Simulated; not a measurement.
**Mg on Co(0001): change of the work function**

Wanted: Δφ(θ) for Mg/Co(0001), starting from the fcc site.

Calculated with an electronic-structure code; plane-wave DFT, PBE, built-in PAW.

## 1. The structure

The cell holds 4 atoms: 4 Co. Cell: a = 2.510 Å, b = 2.510 Å, c = 24.107 Å, α = 90.0°, β = 90.0°, γ = 60.0°. Vacuum lies along c.

## 2. The clean slab

The bare slab comes first, as the zero from which every change is counted. The two lowest layers are held at bulk places and the upper ones relax. The dipole correction removes the false field that a one-sided slab makes across the periodic vacuum, so each face gets a flat vacuum level of its own.

Contents of input.yaml:

```yaml
crystal:
  lattice:
    - [2.51, 0.0, 0.0]
    - [1.255, 2.1737237635, 0.0]
    - [0.0, 0.0, 24.10683]
  atoms:
    - { symbol: Co, position: [0.6666666667, 0.6666666667, 0.3733381784], spin: 1.7 }
    - { symbol: Co, position: [0.0, 0.0, 0.4577793928], spin: 1.7 }
    - { symbol: Co, position: [0.6666666667, 0.6666666667, 0.5422206072], spin: 1.7 }
    - { symbol: Co, position: [0.0, 0.0, 0.6266618216], spin: 1.7 }
magnetization:
  spin_polarized: true
kpoints:
  mp_grid: { grid: [14, 14, 1] }
hamiltonian:
  xc: pbe
scf:
  occupations: { method: fermi_dirac, width: 0.1 }
  convergence: { dr2_threshold: 1.0e-08 }
efield:
  axis: 3
  dipole_correction: true
  ramp_position: 0.97
  ramp_width: 0.06
relax:
  f_tol: 0.02
  max_steps: 60
  constraints: [{ sites: [0, 1] }]
output:
  write_potential: true
  write_density: true
  volumetric_format: npy
```

Started as:

```sh
$ dft run input.yaml --threads 4 --pin off --max-ram 12288MiB --backend cpu --events-out ev --progress --plain --runs-dir out
```

Numbers of over 12 decimals in the logs are rounded to 6 here.

The program printed:

```text
Engine: dft, aarch64-unknown-linux-gnu
Pseudopotentials: kind: paw
Pseudopotential: Co, paw, valence charge 17, recommended cutoff 420 eV (normal), Co.paw
Functional definition: PBE
  parameter kappa = 0.804
  parameter beta = 0.066725
  exchange = pbe_x(kappa = kappa, mu = beta*pi^2/3)
  correlation = pbe_c(beta = beta)
Crystal: 4 atoms, lattice volume = 131.528 Å³
Basis set: ecut = 420 eV, 2559 PW (Γ), exchange–correlation on 36×36×324 points (8 copies of the dense FFT grid, shifted against one another)
Bands: 45, of which v1, the nominal top of the filled ones, is band 34 counted from 1 (33 counted from 0)
Symmetry: 6 space group operations
k-points: 24 of 196 (time reversal used)
Non-local potential: Co, projectors of the file, l = 0: 3, l = 1: 2, l = 2: 3, l = 3: 1
PAW form: soft (Blöchl's): semilocal exchange-correlation on the pseudo side does not see the compensation charge
PAW one-centre angular grid: Co, 590 points (default); XC on 64 Gauss nodes
Initial density: superposition of atomic densities (neutral atoms: chi_scale 0, normalization atom)
Starting moments: Σ|m| = 6.8 μB on 4 of 4 sites
Initial wavefunctions: pseudopotential atomic-orbital guess
Functional: x = pbe(κ = 0.804, μ = 0.219515), c = pbe(β = 0.066725)
SCF iter   1: F=—  HF=-20501.301655 eV  |F-HF|=—  |Δ(HF+E_count)|=         —  Δρ=4.96e-2 (↑1.05e-2 ↓4.96e-2)  dr2=5.46e0  dr2_m=7.33e-1  M=6.868 μB ∫|m|=7.073 μB  β_m=1.00  ethr=3.10e-3  p=0.000 e·Å  D=5.04e-13 V/Å  ΔV_dip=-0.00 eV  dr2_dipole=9.13e-8  V_vac-E_F(+/−)=7.43/7.43 eV  ⟨swp⟩=11.7  Hψ=11324  notcnv=0  defer=18
Mixer restart at iter 1: flushing history
efield: sawtooth ramp at fractional position 0.9700 (set: `efield.ramp_position`, or a place that a band, a saddle search or an elastic batch's reference lends), width 0.0600; the density the first Hamiltonian is built on has a dipole p = 0.000 e·Å; the dipole correction subtracts the counter field D = 5.04e-13 V/Å, which shifts the + side's vacuum level by -0.00 eV against the − side's; the planar-averaged density in the ramp window peaks in size at 9.3e-6 e/Å³
preconditioner: auto → LDOS  [metal: Δε(μ)=0.016 eV  Ē_g=6.897 eV  σ=0.100 eV  W_gap=0.04  n_scr=18 (ndim 8)  ℏωp=19.4 eV  f_vac=0.597  D(μ)=4.52/eV (n_scr^D=18)]
spin=Collinear: LDOS preconditioning applied to the charge; magnetization (m = ρ↑ − ρ↓) channel mixes plain (no charge-response kernel on spin).
SCF iter   2: F=—  HF=-20500.655876 eV  |F-HF|=—  |Δ(HF+E_count)|=   6.46e-1  Δρ=1.22e-2 (↑1.22e-2 ↓7.38e-3)  dr2=4.59e-1  dr2_m=7.10e-2  M=6.883 μB ∫|m|=7.353 μB  β_m=0.34  ethr=3.10e-3  p=-0.000 e·Å  D=-1.63e-5 V/Å  ΔV_dip=0.00 eV  dr2_dipole=1.10e-8  V_vac-E_F(+/−)=6.49/6.49 eV  ⟨swp⟩=2.8  Hψ=3897  notcnv=0  defer=52
density mixer auto → msr1: a metal under ldos (density of states about μ 3.21 of a free-electron gas's, 18 screened modes)
SCF iter   3: F=—  HF=-20501.971549 eV  |F-HF|=—  |Δ(HF+E_count)|=    1.32e0  Δρ=4.67e-3 (↑4.67e-3 ↓4.44e-3)  dr2=8.61e-2  dr2_m=1.49e-2  M=6.885 μB ∫|m|=7.435 μB  β_m=0.48  ethr=6.75e-4  p=-0.000 e·Å  D=-1.71e-5 V/Å  ΔV_dip=0.00 eV  dr2_dipole=5.00e-9  V_vac-E_F(+/−)=5.88/5.88 eV  ⟨swp⟩=3.0  Hψ=3741  notcnv=0  defer=51
SCF iter   4: F=—  HF=-20502.967192 eV  |F-HF|=—  |Δ(HF+E_count)|=         —  Δρ=4.94e-3 (↑4.94e-3 ↓2.72e-3)  dr2=4.38e-2  dr2_m=6.00e-3  M=6.911 μB ∫|m|=7.579 μB  β_m=0.48  ethr=1.27e-4  p=-0.000 e·Å  D=-1.91e-7 V/Å  ΔV_dip=0.00 eV  dr2_dipole=1.53e-8  V_vac-E_F(+/−)=5.25/5.25 eV  ⟨swp⟩=3.2  Hψ=4762  notcnv=0  defer=53
SCF iter   5: F=—  HF=-20503.129318 eV  |F-HF|=—  |Δ(HF+E_count)|=   1.62e-1  Δρ=2.40e-3 (↑1.64e-3 ↓2.40e-3)  dr2=1.32e-2  dr2_m=1.29e-3  M=6.846 μB ∫|m|=7.537 μB  β_m=0.67  ethr=6.44e-5  p=-0.000 e·Å  D=-4.36e-6 V/Å  ΔV_dip=0.00 eV  dr2_dipole=4.66e-10  V_vac-E_F(+/−)=5.09/5.09 eV  ⟨swp⟩=2.3  Hψ=3991  notcnv=0  defer=62
SCF iter   6: F=—  HF=-20503.158768 eV  |F-HF|=—  |Δ(HF+E_count)|=   2.95e-2  Δρ=9.35e-4 (↑7.53e-4 ↓9.35e-4)  dr2=2.47e-3  dr2_m=1.20e-4  M=6.815 μB ∫|m|=7.517 μB  β_m=0.82  ethr=1.94e-5  p=0.000 e·Å  D=1.05e-6 V/Å  ΔV_dip=-0.00 eV  dr2_dipole=6.16e-9  V_vac-E_F(+/−)=5.03/5.03 eV  ⟨swp⟩=2.2  Hψ=3795  notcnv=0  defer=62
SCF iter   7: F=—  HF=-20503.161773 eV  |F-HF|=—  |Δ(HF+E_count)|=   3.00e-3  Δρ=5.24e-4 (↑5.24e-4 ↓4.70e-4)  dr2=9.86e-4  dr2_m=1.08e-5  M=6.800 μB ∫|m|=7.510 μB  β_m=0.72  ethr=3.63e-6  p=-0.000 e·Å  D=-7.13e-6 V/Å  ΔV_dip=0.00 eV  dr2_dipole=4.32e-8  V_vac-E_F(+/−)=5.00/5.00 eV  ⟨swp⟩=2.5  Hψ=4216  notcnv=0  defer=64
SCF iter   8: F=—  HF=-20503.161721 eV  |F-HF|=—  |Δ(HF+E_count)|=   5.22e-5  Δρ=1.95e-4 (↑1.19e-4 ↓1.95e-4)  dr2=6.26e-5  dr2_m=5.90e-6  M=6.798 μB ∫|m|=7.512 μB  β_m=0.69  ethr=1.45e-6  p=0.000 e·Å  D=1.86e-6 V/Å  ΔV_dip=-0.00 eV  dr2_dipole=2.11e-9  V_vac-E_F(+/−)=4.99/4.99 eV  ⟨swp⟩=2.6  Hψ=4109  notcnv=0  defer=65
SCF iter   9: F=—  HF=-20503.161728 eV  |F-HF|=—  |Δ(HF+E_count)|=   7.30e-6  Δρ=4.50e-5 (↑3.21e-5 ↓4.50e-5)  dr2=6.00e-6  dr2_m=5.14e-7  M=6.797 μB ∫|m|=7.513 μB  β_m=0.68  ethr=9.20e-8  p=-0.000 e·Å  D=-8.13e-7 V/Å  ΔV_dip=0.00 eV  dr2_dipole=2.23e-9  V_vac-E_F(+/−)=4.98/4.98 eV  ⟨swp⟩=2.2  Hψ=3176  notcnv=0  defer=65
SCF iter  10: F=—  HF=-20503.161731 eV  |F-HF|=—  |Δ(HF+E_count)|=   2.72e-6  Δρ=1.32e-5 (↑1.16e-5 ↓1.32e-5)  dr2=1.97e-7  dr2_m=1.34e-7  M=6.797 μB ∫|m|=7.513 μB  β_m=0.75  ethr=8.82e-9  p=0.000 e·Å  D=8.33e-7 V/Å  ΔV_dip=-0.00 eV  dr2_dipole=4.08e-11  V_vac-E_F(+/−)=4.98/4.98 eV  ⟨swp⟩=2.4  Hψ=3732  notcnv=0  defer=65
SCF iter  11: F=—  HF=-20503.161731 eV  |F-HF|=—  |Δ(HF+E_count)|=   3.92e-7  Δρ=1.31e-5 (↑4.19e-6 ↓1.31e-5)  dr2=1.86e-7  dr2_m=4.98e-8  M=6.796 μB ∫|m|=7.513 μB  β_m=0.85  ethr=2.89e-10  p=-0.000 e·Å  D=-1.88e-6 V/Å  ΔV_dip=0.00 eV  dr2_dipole=3.56e-9  V_vac-E_F(+/−)=4.98/4.98 eV  ⟨swp⟩=3.0  Hψ=4443  notcnv=0  defer=65
SCF iter  12: F=—  HF=-20503.161731 eV  |F-HF|=—  |Δ(HF+E_count)|=   5.78e-8  Δρ=7.09e-6 (↑4.47e-6 ↓7.09e-6)  dr2=1.24e-7  dr2_m=1.15e-8  M=6.796 μB ∫|m|=7.513 μB  β_m=0.76  ethr=2.74e-10  p=0.000 e·Å  D=3.40e-6 V/Å  ΔV_dip=-0.00 eV  dr2_dipole=1.53e-8  V_vac-E_F(+/−)=4.98/4.98 eV  ⟨swp⟩=2.0  Hψ=3014  notcnv=0  defer=65
SCF iter  13: F=—  HF=-20503.161731 eV  |F-HF|=—  |Δ(HF+E_count)|=   2.41e-8  Δρ=2.28e-6 (↑2.28e-6 ↓2.01e-6)  dr2=1.54e-8  dr2_m=2.06e-9  M=6.796 μB ∫|m|=7.513 μB  β_m=0.68  ethr=1.82e-10  p=-0.000 e·Å  D=-1.36e-6 V/Å  ΔV_dip=0.00 eV  dr2_dipole=1.23e-9  V_vac-E_F(+/−)=4.98/4.98 eV  ⟨swp⟩=2.1  Hψ=3182  notcnv=0  defer=65
[...]
preconditioner: auto → LDOS  [metal: Δε(μ)=0.064 eV  Ē_g=6.722 eV  σ=0.100 eV  W_gap=0.16  n_scr=12 (ndim 8)  ℏωp=19.4 eV  f_vac=0.612  D(μ)=3.70/eV (n_scr^D=16)]
spin=Collinear: LDOS preconditioning applied to the charge; magnetization (m = ρ↑ − ρ↓) channel mixes plain (no charge-response kernel on spin).
SCF iter   2: F=—  HF=-20503.184989 eV  |F-HF|=—  |Δ(HF+E_count)|=   8.78e-5  Δρ=1.22e-4 (↑1.22e-4 ↓1.20e-4)  dr2=2.99e-4  dr2_m=1.19e-6  M=6.772 μB ∫|m|=7.474 μB  β_m=0.31  ethr=1.39e-6  p=0.002 e·Å  D=2.51e-3 V/Å  ΔV_dip=-0.06 eV  dr2_dipole=1.15e-4  V_vac-E_F(+/−)=4.94/5.00 eV  ⟨swp⟩=2.1  Hψ=3197  notcnv=0  defer=79
density mixer auto → msr1: a metal under ldos (density of states about μ 2.81 of a free-electron gas's, 18 screened modes)
SCF iter   3: F=—  HF=-20503.184989 eV  |F-HF|=—  |Δ(HF+E_count)|=   3.76e-8  Δρ=1.23e-4 (↑1.23e-4 ↓6.41e-5)  dr2=7.86e-5  dr2_m=5.03e-6  M=6.772 μB ∫|m|=7.474 μB  β_m=0.43  ethr=4.39e-7  p=0.002 e·Å  D=2.39e-3 V/Å  ΔV_dip=-0.06 eV  dr2_dipole=2.54e-5  V_vac-E_F(+/−)=4.94/4.99 eV  ⟨swp⟩=1.6  Hψ=2360  notcnv=0  defer=79
SCF iter   4: F=—  HF=-20503.185003 eV  |F-HF|=—  |Δ(HF+E_count)|=   1.40e-5  Δρ=5.55e-5 (↑5.01e-5 ↓5.55e-5)  dr2=2.16e-5  dr2_m=2.47e-6  M=6.773 μB ∫|m|=7.475 μB  β_m=0.50  ethr=1.16e-7  p=0.002 e·Å  D=2.44e-3 V/Å  ΔV_dip=-0.06 eV  dr2_dipole=6.12e-6  V_vac-E_F(+/−)=4.93/4.99 eV  ⟨swp⟩=1.9  Hψ=2642  notcnv=0  defer=79
SCF iter   5: F=—  HF=-20503.185011 eV  |F-HF|=—  |Δ(HF+E_count)|=   8.64e-6  Δρ=5.18e-5 (↑5.18e-5 ↓3.23e-5)  dr2=9.20e-7  dr2_m=2.00e-6  M=6.773 μB ∫|m|=7.476 μB  β_m=0.64  ethr=3.18e-8  p=0.002 e·Å  D=2.48e-3 V/Å  ΔV_dip=-0.06 eV  dr2_dipole=2.20e-7  V_vac-E_F(+/−)=4.93/4.99 eV  ⟨swp⟩=2.0  Hψ=3042  notcnv=0  defer=79
SCF iter   6: F=—  HF=-20503.185015 eV  |F-HF|=—  |Δ(HF+E_count)|=   3.55e-6  Δρ=2.49e-5 (↑2.49e-5 ↓7.63e-6)  dr2=7.40e-7  dr2_m=1.74e-7  M=6.774 μB ∫|m|=7.476 μB  β_m=0.62  ethr=1.35e-9  p=0.002 e·Å  D=2.51e-3 V/Å  ΔV_dip=-0.06 eV  dr2_dipole=1.44e-8  V_vac-E_F(+/−)=4.93/4.99 eV  ⟨swp⟩=2.9  Hψ=4244  notcnv=0  defer=79
SCF iter   7: F=—  HF=-20503.185015 eV  |F-HF|=—  |Δ(HF+E_count)|=   1.94e-7  Δρ=8.76e-6 (↑7.69e-6 ↓8.76e-6)  dr2=3.09e-7  dr2_m=2.25e-8  M=6.774 μB ∫|m|=7.476 μB  β_m=0.56  ethr=1.09e-9  p=0.002 e·Å  D=2.51e-3 V/Å  ΔV_dip=-0.06 eV  dr2_dipole=6.05e-8  V_vac-E_F(+/−)=4.93/4.99 eV  ⟨swp⟩=2.1  Hψ=3789  notcnv=0  defer=79
SCF iter   8: F=—  HF=-20503.185015 eV  |F-HF|=—  |Δ(HF+E_count)|=   5.29e-8  Δρ=3.59e-6 (↑3.59e-6 ↓2.00e-6)  dr2=1.11e-8  dr2_m=8.55e-9  M=6.774 μB ∫|m|=7.476 μB  β_m=0.67  ethr=4.54e-10  p=0.002 e·Å  D=2.51e-3 V/Å  ΔV_dip=-0.06 eV  dr2_dipole=7.20e-10  V_vac-E_F(+/−)=4.93/4.99 eV  ⟨swp⟩=2.6  Hψ=3583  notcnv=0  defer=79
SCF iter   9: F=—  HF=-20503.185015 eV  |F-HF|=—  |Δ(HF+E_count)|=   3.42e-8  Δρ=1.91e-6 (↑1.80e-6 ↓1.91e-6)  dr2=1.44e-8  dr2_m=1.35e-9  M=6.774 μB ∫|m|=7.476 μB  β_m=0.54  ethr=1.63e-11  p=0.002 e·Å  D=2.51e-3 V/Å  ΔV_dip=-0.06 eV  dr2_dipole=2.54e-11  V_vac-E_F(+/−)=4.93/4.99 eV  ⟨swp⟩=2.7  Hψ=4102  notcnv=0  defer=79
SCF iter  10: F=—  HF=-20503.185015 eV  |F-HF|=—  |Δ(HF+E_count)|=   3.97e-9  Δρ=6.89e-7 (↑6.89e-7 ↓5.71e-7)  dr2=3.21e-10  dr2_m=3.21e-10  M=6.774 μB ∫|m|=7.476 μB  β_m=0.63  ethr=1.63e-11  p=0.002 e·Å  D=2.51e-3 V/Å  ΔV_dip=-0.06 eV  dr2_dipole=5.23e-12  V_vac-E_F(+/−)=4.93/4.99 eV  ⟨swp⟩=2.1  Hψ=3522  notcnv=0  defer=79
SCF iter  11: F=-20503.185015 eV  HF=-20503.185015 eV  |F-HF|=5.17e-9  |Δ(HF+E_count)|=   5.80e-9  Δρ=8.12e-7 (↑4.94e-7 ↓8.12e-7)  dr2=5.17e-9  dr2_m=1.32e-10  M=6.774 μB ∫|m|=7.476 μB  ethr=1.00e-12  p=0.002 e·Å  D=2.51e-3 V/Å  ΔV_dip=-0.06 eV  dr2_dipole=1.46e-9  V_vac-E_F(+/−)=4.93/4.99 eV  ⟨swp⟩=6.3  Hψ=12694  notcnv=0
SCF 4 converged in 11 iterations: F = -20503.185015 eV  dr2 = 5.17e-9
relax step   4: F+E_penalty+E_count = -20503.18501476 eV  Δ(F+E_penalty+E_count) = -2.550e-4 eV  max|allowed force component| = 6.112e-3 eV/Å  Δτ_max = 0.0078 Å  (11 SCF iters, accepted)
NSCF: frozen V_eff on 24 k-points
the band table was solved once a step of the walk had ended and its energy, with any forces and stress, was formed, with the checks that follow a solve (11858 applications of the Hamiltonian). They found nothing against the state; the energy, forces and stress were not computed again (output.eigenvalues in the input reference)
WARN: The output density's exchange-correlation potential varies sharply where the density is thin. Do not read a vacuum level from v_tot or v_xc, or from such a field of the output density. On a cell that repeats whose density bears no net charge and no dipole along the vacuum's axis use v_es (v_loc + v_h of the components); under efield.dipole_correction with no amplitude use v_es + v_field, which holds any externa [...]
SCF converged after 11 iterations
Magnetization: 6.7737 μB (37.3869 up, 30.6131 down)
Absolute magnetization: 7.4788 μB (∫|ρ↑−ρ↓|, with the PAW one-centre terms)
Spin contamination: 0.1479 ħ² per cell (⟨S²⟩ above its minimum at these occupations)
Per-site moments (μB) at R_I (Å): [(1.806746, 1.030734), (1.746841, 1.030734), (1.732019, 1.000957), (1.780767, 1.000957)]
Free energy (F): -20503.185015 eV
Harris-Foulkes:  -20503.185015 eV  (|F-HF|=5.17e-9)
Internal energy: -20503.056442 eV  (E = F + TS)
E sigma→0 (E₀):  -20503.120729 eV
Entropy (-TS):   -0.128572 eV (-32.143 meV/atom)
Fermi energy:    2.952847 eV
Dipole field:    D = 0.002571 V/Å  (p = 0.001869 e·Å, saw-weighted, corrected)
Work function:   Φ+ = 4.9295 eV   Φ− = 4.9915 eV
Levels:          The Fermi level and band energies are counted from a zero that moves with the ramp; work functions are not
--- Per-component energies (eV) ---
  E_band       = -2041.884007
  E_kinetic    = 1808.885659
  E_local      = -151295.516245  (includes V_loc(G=0)·N_el)
  E_nonlocal   = 1821.401989
  E_hartree    = 74199.135592
  E_xc         = -632.266264
  E_vxc        = -815.559016  (∫ρ·V_xc dr)
  E_paw        = -6063.666947  (= ΣΔE_a)
  E_vpaw       = -1959.374113  (= ΣTr[D̂ρ^β])
  E_aug_tail   = 0.000301  (compensation charges beyond the density's cutoff)
  E_efield     = 0.000002  (sawtooth field / dipole correction)
  E_vefield    = 0.002948  (∫n·V_field dr)
  E_ewald      = 59658.969469
  E_smearing   = -0.128572  (= −TS)
  E_closure    = -0.000000  (closes the sum)
  Σ components = -20503.185015   (vs F -20503.185015, Δ=0.00e0)
--- Forces (eV/Å), atoms counted from 1 ---
  atom   1  Co     0.00000000     0.00000000     0.49639002
  atom   2  Co    -0.00000000     0.00000000    -0.49476534
  atom   3  Co     0.00000000    -0.00000000     0.00447076
  atom   4  Co     0.00000000    -0.00000000    -0.00611239
  max |Σ_I F_I| component: 1.69e-5 eV/Å
--- Band table (eV; the first three rows and the last of 48) ---
  k-point 0 ↑: bands = [... 30 lower, 0.6085, 1.1345, 1.1345, 1.5275, 1.5275, 1.8880, 1.8880, 2.0261, ... 7 higher]
  k-point 1 ↑: bands = [... 30 lower, 0.6754, 1.0700, 1.1111, 1.4478, 1.5110, 1.5771, 1.7882, 1.8878, ... 7 higher]
  k-point 2 ↑: bands = [... 30 lower, 0.8513, 0.8617, 1.1005, 1.1098, 1.4364, 1.4794, 1.8850, 1.9938, ... 7 higher]
  k-point 23 ↓: bands = [... 30 lower, 3.1175, 3.6966, 3.7526, 3.7979, 3.9285, 3.9879, 7.8890, 8.4576, ... 7 higher]
--- Relaxed structure (4 steps of the walk, 4 accepted, 0 SCFs on fresh bases) ---
  F+E_penalty+E_count = -20503.18501476 eV   max|allowed force component| = 6.112e-3 eV/Å
  atoms:
    - { symbol: Co, position: [0.666667, 0.666667, 0.373338] }
    - { symbol: Co, position: [0.0, 0.0, 0.4577793928] }
    - { symbol: Co, position: [0.666667, 0.666667, 0.542676] }
    - { symbol: Co, position: [-3.999945413787103e-18, 0, 0.623413] }
```

Run time: 45 s. Hardware: 4 threads of Arm Neoverse V2, shared host; peak memory 0.52 GiB; 2.8 min of CPU time.

Step by step:

| step | energy less that of the first step (eV) | largest force component (eV/Å) |
| --- | --- | --- |
| 1 | 0.0000 | 0.4824 |
| 2 | -0.0152 | 0.3175 |
| 3 | -0.0230 | 0.0621 |
| 4 | -0.0233 | 0.0061 |

Forces are held to the 6 operations that the run works with; a distortion that breaks them can't arise in this run.

The atoms that moved most (Å):

| atom | dx | dy | dz | length |
| --- | --- | --- | --- | --- |
| Co4 | 0.000 | 0.000 | -0.078 | 0.078 |
| Co3 | 0.000 | 0.000 | 0.011 | 0.011 |

Final coordinates:

```xyz
4
Lattice="2.5100 0.0000 0.0000 1.2550 2.1737 0.0000 0.0000 0.0000 24.1068" Properties=species:S:1:pos:R:3
Co    2.5100    1.4491    9.0000
Co    0.0000    0.0000   11.0356
Co    2.5100    1.4491   13.0822
Co    0.0000    0.0000   15.0285
```

Numbers from this step:

| Item | Value |
| --- | --- |
| energy at zero smearing | -20503.1207 eV |
| total moment | 6.774 μB |
| site moments | 1.807, 1.747, 1.732, 1.781 μB |
| work function, upper face | 4.929 eV |
| work function, lower face | 4.991 eV |
| dipole along the normal | 0.001869 e·Å |
| step between the vacuum levels | -0.06197 eV |

Running mean over 2.03561 Å of the planar mean; the ramp of the sawtooth is left out. Electron's electrostatic potential energy less the Fermi level against z:

z (Å), electron's electrostatic potential energy less the Fermi level (eV) and a bar from the least value:
```
      3.0        5.0 ##############################
      3.5        5.0 ##############################
      4.0        5.0 ##############################
      4.5        5.0 ##############################
      5.0        5.0 ##############################
      5.5        5.0 ##############################
      6.0        4.9 ##############################
      6.5        4.8 ##############################
      7.0        4.2 #############################
      7.5        1.9 ########################
      8.0       -3.5 ###############
      8.5       -8.6 #####
      9.0      -10.3 ##
      9.5      -10.5 ##
     10.0      -10.5 ##
     10.5      -10.5 ##
     11.0      -10.6 ##
     11.5      -10.5 ##
     12.0      -10.4 ##
     12.5      -10.5 ##
     13.0      -10.6 ##
     13.5      -11.1 #
     14.0      -11.5 
     14.5      -11.2 #
     15.0      -10.4 ##
     15.5       -8.8 #####
     16.0       -3.8 ##############
     16.5        1.7 ########################
     17.0        4.1 ############################
     17.5        4.7 #############################
     18.0        4.9 ##############################
     18.5        4.9 ##############################
     19.0        4.9 ##############################
     19.5        4.9 ##############################
     20.0        4.9 ##############################
     20.5        4.9 ##############################
     21.0        4.9 ##############################
```

Site moment by atom:

| atom | site moment (μB) |
| --- | --- |
| Co1 | 1.81 |
| Co2 | 1.75 |
| Co3 | 1.73 |
| Co4 | 1.78 |

The relaxation took 4 steps and lowered the energy by 0.023 eV; the largest force on the free atoms ends at 0.0061 eV/Å.

The work function of the upper face is 4.93 eV.

(Part 1 of 5 ends here.)

[Logs are printed without paths, hosts, clocks, repeated set-up lines and the standing remarks that a program may print on its own settings, such as how far it seeks lower states.]

[Hosts, paths, dates, database ids (printed as entryN), source tags and the programs' standing remarks are cut or masked in the printed files.]

[Maps of the electrostatic potential energy from the program leave out the sawtooth potential of an applied field or a dipole correction, so their vacuum need not be flat; planar profiles and work functions include it.]
